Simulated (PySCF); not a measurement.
PySCF was given this input:
```python
from pyscf import gto, scf, dft

mol = gto.Mole()
mol.atom = '''
    F     1.53104541   -0.00016081    0.06326706
    Si   -0.00000000   -0.00000000    0.00000000
    F    -0.76719483    1.32641094    0.01220281
    F    -0.76385058   -1.32625012   -0.07546987
'''
mol.basis = '6-31g'
mol.charge = 1
mol.verbose = 4
mol.build()

mf = dft.RKS(mol)
mf.xc = 'b3lyp'
mf.kernel()
mf.analyze()
```

Q: Estimate the HOMO-LUMO gap that B3LYP/6-31G in PySCF returns for this input.

A: 9.49 eV

Q: What HOMO energy does B3LYP/6-31G give?

A: -20.31 eV

Q: Estimate the nuclear repulsion energy that B3LYP/6-31G returns for this input.

A: 178.9866 Eh

Q: Give the total energy at the level B3LYP/6-31G.

A: -588.6108 Eh
